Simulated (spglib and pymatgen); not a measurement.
Film: Mn5SiB2, I4/mcm (No. 140), a = b = 5.5586 Å, c = 10.3294 Å, α = β = γ = 90.00°.

Substrate: InP, F-43m (No. 216), a = b = c = 5.9039 Å, α = β = γ = 90.00°; face (110).

Q: How well do low-index faces of Mn5SiB2 match InP (110)? Give a small common cell within about 3 % in length and 1 % in angle.

A: One answer among several that fit: lattice matching after Zur and McGill, cells up to 250 Å², about 3 % in length and 1 % in angle, strain as put on the film; geometry alone, chemistry at the interface ignored.

```tsv
film face	film meshes	substrate meshes	area (Å²)	side 1 (Å)	side 2 (Å)	angle (°)	strain 1 (%)	strain 2 (%)
(001)	none	–	–	–	–	–	–	–
(100)	4	9	221.8	10.23	21.69	90.0	-1.0	-2.4
(110)	none	–	–	–	–	–	–	–
(101)	3	4	98.6	10.23	10.23	70.5	+0.3	+0.3
```

InP: Structure: Materials Project mp-20351, relaxed with DFT.

The structure is the DFT-relaxed one (GGA, GGA+U or r2SCAN) of Materials Project entry mp-1189157. Worked out with spglib and pymatgen to 0.01 Å.
